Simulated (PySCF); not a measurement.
CH6OSSiZn (SMILES C[S][Zn][O][SiH3]), singlet, at a GFN2-xTB geometry (such geometries of metal compounds can be far from the true shape), atoms displaced at random by about 0.03 Å a coordinate; R2SCAN/STO-3G, gradient run with PySCF.

Input for PySCF:
```python
from pyscf import gto, scf, dft

mol = gto.Mole()
mol.atom = '''
    Zn   -0.04190873    0.33730522   -0.71224904
    S    -1.97217782    1.19100439   -0.05820387
    C    -2.07043767    0.23881527    1.45658982
    H    -2.35923519   -0.76183122    1.26267658
    H    -2.89301472    0.75378391    2.03774065
    H    -1.15979564    0.30549847    2.07902873
    O     1.10927220   -0.65784467    0.13850193
    Si    2.43670225   -1.53055181    0.36047625
    H     2.49140369   -2.65019461   -0.55025614
    H     2.39408986   -1.92112532    1.79521433
    H     3.59619674   -0.57275411    0.13571822
'''
mol.basis = 'sto-3g'
mol.verbose = 4
mol.build()

mf = dft.RKS(mol)
mf.xc = 'r2scan'
mf.kernel()
g = mf.nuc_grad_method()
grad = g.kernel()
```

### Question
Write the output that PySCF gives for this input, abridged.

### Answer

```
PySCF version 2.14.0

[INPUT] verbose = 4
[INPUT] num. atoms = 11
[INPUT] num. electrons = 80
[INPUT] charge = 0
[INPUT] spin (= nelec alpha-beta = 2S) = 0
[INPUT] symmetry False subgroup None
[INPUT] Mole.unit = angstrom
[INPUT] Symbol           X                Y                Z      unit          X                Y                Z       unit  Magmom
[...]
nuclear repulsion = 492.454322181503
number of shells = 30
number of NR pGTOs = 156
number of NR cGTOs = 52
basis = sto-3g
ecp = {}

******** <class 'pyscf.dft.rks.RKS'> ********
method = RKS
initial guess = minao
damping factor = 0
level_shift factor = 0
DIIS = <class 'pyscf.scf.diis.CDIIS'>
diis_start_cycle = 1
diis_space = 8
diis_damp = 0
SCF conv_tol = 1e-09
SCF conv_tol_grad = None
SCF max_cycles = 50
direct_scf = True
direct_scf_tol = 1e-13
XC library pyscf.dft.libxc version 7.1.2
    S. Lehtola, C. Steigemann, M. J. T. Oliveira, and M. A. L. Marques,  SoftwareX 7, 1–5 (2018)
XC functionals = r2scan
    J. W. Furness, A. D. Kaplan, J. Ning, J. P. Perdew, and J. Sun,  J. Phys. Chem. Lett. 11, 8208–8215 (2020)
    J. W. Furness, A. D. Kaplan, J. Ning, J. P. Perdew, and J. Sun,  J. Phys. Chem. Lett. 11, 9248–9248 (2020)
    J. W. Furness, A. D. Kaplan, J. Ning, J. P. Perdew, and J. Sun,  J. Phys. Chem. Lett. 11, 8208–8215 (2020)
    J. W. Furness, A. D. Kaplan, J. Ning, J. P. Perdew, and J. Sun,  J. Phys. Chem. Lett. 11, 9248–9248 (2020)
radial grids:
    Treutler-Ahlrichs [JCP 102, 346 (1995); DOI:10.1063/1.469408] (M4) radial grids

becke partition: Becke, JCP 88, 2547 (1988); DOI:10.1063/1.454033
pruning grids: <function nwchem_prune>
grids dens level: 3
symmetrized grids: False
atomic radii adjust function: <function treutler_atomic_radii_adjust>
small_rho_cutoff = 0
Set gradient conv threshold to 3.16228e-05
Initial guess from minao.
tot grids = 145752
init E= -2551.93554576972
[...]
cycle= 1 E= -2530.39034937937  delta_E= 21.5  |g|= 6.98  |ddm|= 8.49
[...]
cycle= 2 E= -2539.72344750901  delta_E= -9.33  |g|= 2.48  |ddm|= 8.62
[...]
cycle= 3 E= -2489.21691075391  delta_E= 50.5  |g|=  7.1  |ddm|= 16.8
[...]
cycle= 4 E= -2505.12853060449  delta_E= -15.9  |g|=  6.2  |ddm|= 7.76
[...]
cycle= 5 E= -2521.29861062795  delta_E= -16.2  |g|= 5.09  |ddm|= 3.37
[...]
cycle= 6 E= -2503.83139219652  delta_E= 17.5  |g|= 5.69  |ddm|= 3.63
[...]
cycle= 7 E= -2504.46342742682  delta_E= -0.632  |g|= 6.18  |ddm|= 0.265
[...]
cycle= 8 E= -2547.93328769251  delta_E= -43.5  |g|= 2.99  |ddm|= 12.1
[...]
[...]
[...]
cycle= 32 E= -2553.94364693265  delta_E= -0.0468  |g|= 0.211  |ddm|= 2.56
[...]
cycle= 33 E= -2553.8534547289  delta_E= 0.0902  |g|= 0.427  |ddm|=  0.9
[...]
cycle= 34 E= -2553.96264272507  delta_E= -0.109  |g|= 0.164  |ddm|= 1.66
[...]
cycle= 35 E= -2553.83336685489  delta_E= 0.129  |g|= 0.432  |ddm|= 3.03
[...]
cycle= 36 E= -2553.87080331191  delta_E= -0.0374  |g|= 0.394  |ddm|= 0.363
[...]
cycle= 37 E= -2553.94053058682  delta_E= -0.0697  |g|= 0.224  |ddm|=    3
[...]
cycle= 38 E= -2553.92486177227  delta_E= 0.0157  |g|= 0.273  |ddm|= 3.02
[...]
cycle= 39 E= -2553.92657218417  delta_E= -0.00171  |g|= 0.291  |ddm|= 0.357
[...]
cycle= 40 E= -2553.93559558897  delta_E= -0.00902  |g|= 0.252  |ddm|= 0.181
[...]
cycle= 41 E= -2553.96159923832  delta_E= -0.026  |g|= 0.132  |ddm|= 1.21
[...]
cycle= 42 E= -2553.92912504928  delta_E= 0.0325  |g|= 0.274  |ddm|= 2.51
[...]
cycle= 43 E= -2553.88212514472  delta_E= 0.047  |g|= 0.404  |ddm|= 0.497
[...]
cycle= 44 E= -2553.89000934921  delta_E= -0.00788  |g|= 0.388  |ddm|= 0.169
[...]
cycle= 45 E= -2553.84908357459  delta_E= 0.0409  |g|= 0.475  |ddm|= 0.723
[...]
cycle= 46 E= -2553.85051150389  delta_E= -0.00143  |g|= 0.471  |ddm|= 0.235
[...]
cycle= 47 E= -2553.62705732181  delta_E= 0.223  |g|= 0.804  |ddm|= 1.19
[...]
cycle= 48 E= -2553.72797289478  delta_E= -0.101  |g|= 0.546  |ddm|= 1.41
[...]
cycle= 49 E= -2553.9505479681  delta_E= -0.223  |g|= 0.18  |ddm|= 2.09
[...]
cycle= 50 E= -2553.94579607319  delta_E= 0.00475  |g|= 0.218  |ddm|= 2.89
SCF not converged.
SCF energy = -2553.94579607319

WARN: Ground state RKS not converged

******** <class 'pyscf.grad.rks.Gradients'> for <class 'pyscf.dft.rks.RKS'> ********
unit = Eh/Bohr
grid_response = False
--------------- RKS gradients ---------------
         x                y                z
0 Zn    -0.0468780426     0.0334210277    -0.0307177337
1 S    -0.0391880556     0.0072380428     0.0227113785
2 C     0.0227636079    -0.0510059530    -0.0358111913
3 H     0.0062159467     0.0347613960    -0.0017853162
4 H    -0.0159475095     0.0201162493     0.0036937160
5 H     0.0026790186     0.0071092497     0.0015263274
6 O     0.1132750512    -0.0731540596     0.0422409297
7 Si    -0.0472785031    -0.0131390734    -0.0185427625
8 H    -0.0022843230     0.0069513178     0.0012180409
9 H    -0.0054955962     0.0036350759     0.0136689130
10 H     0.0141629764     0.0222496022    -0.0038188159
----------------------------------------------
```

Convergence was not reached.
